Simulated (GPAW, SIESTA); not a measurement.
A SIESTA input for a self-consistent single point of TiAu4 (P1, 5 atoms in the cell) (DFT, GGA PBEsol, numerical atomic orbitals TZP, PseudoDojo PBEsol standard norm-conserving potentials (rewritten from UPF to PSML)):

```
# files in the folder: Ti.psml Au.psml (PseudoDojo PBEsol standard)
SystemName  TiAu4
SystemLabel tiau4

NumberOfAtoms                5
NumberOfSpecies              2
%block ChemicalSpeciesLabel
  1 22 Ti
  2 79 Au
%endblock ChemicalSpeciesLabel
LatticeConstant              1.0 Ang
%block LatticeVectors
    -3.274830000    3.274830000    1.981830000
     3.274830000   -3.274830000    1.981830000
     3.274830000    3.274830000   -1.981830000
%endblock LatticeVectors
AtomicCoordinatesFormat      Fractional
%block AtomicCoordinatesAndAtomicSpecies
     0.001654000    0.008375000    0.003510000  1
     0.770430000    0.588735000    0.385960000  2
     0.209753000    0.393114000    0.594715000  2
     0.610936000    0.216063000    0.826463000  2
     0.407227000    0.793713000    0.189352000  2
%endblock AtomicCoordinatesAndAtomicSpecies

XC.functional                GGA
XC.authors                   PBEsol
PAO.BasisSize                TZP
PAO.EnergyShift              0.01 Ry
MeshCutoff                   350 Ry
%block kgrid.MonkhorstPack
    5   0   0  0.0
    0   5   0  0.0
    0   0   4  0.0
%endblock kgrid.MonkhorstPack
OccupationFunction           MP
OccupationMPOrder            0
ElectronicTemperature        3156.43 K

MaxSCFIterations             150
SCF.Mixer.Method             Pulay
SCF.Mixer.Weight             0.1
SCF.Mixer.History            8
SCF.DM.Tolerance             1.0E-04
Diag.ParallelOverK           true
WriteForces                  true
```

Problem. Give the GPAW input for the same structure, mesh, smearing and functional.

Solution. This is the input that was run; spellings and numerical settings could be chosen otherwise.

```python
from ase import Atoms
from ase.units import GPa
from gpaw import GPAW

atoms = Atoms(['Ti', 'Au', 'Au', 'Au', 'Au'],
              cell=[[-3.274830, 3.274830, 1.981830],
                    [3.274830, -3.274830, 1.981830],
                    [3.274830, 3.274830, -1.981830]],
              scaled_positions=[[0.001654, 0.008375, 0.003510],
                                [0.770430, 0.588735, 0.385960],
                                [0.209753, 0.393114, 0.594715],
                                [0.610936, 0.216063, 0.826463],
                                [0.407227, 0.793713, 0.189352]],
              pbc=True)

calc = GPAW(mode={'name': 'pw', 'ecut': 850},
            xc='PBEsol',
            kpts={'size': (5, 5, 4), 'gamma': True},
            occupations={'name': 'methfessel-paxton', 'width': 0.272, 'order': 0},
            nbands=-13,
            convergence={'density': 1e-05, 'energy': 1e-05},
            symmetry={'symmorphic': False, 'tolerance': 0.0005},
            maxiter=100)

atoms.calc = calc

energy = atoms.get_potential_energy()
print('Energy (eV):', round(energy, 6))
forces = atoms.get_forces()
print('Forces (eV/Ang):')
print(forces.round(5))
stress = atoms.get_stress()
print('Stress (GPa, Voigt):', (stress / GPa).round(4))
```

Basis settings and potentials, where a program has them, do not carry over. This input uses DFT PBEsol, plane waves, GPAW PAW datasets PBEsol (made by gpaw-setup).

The starting cell comes from a database of computed structures (which also holds hypothetical and non-ambient phases and stackings), without a prior relaxation at this level. Its atoms were displaced at random from the sites of space group no. 87.
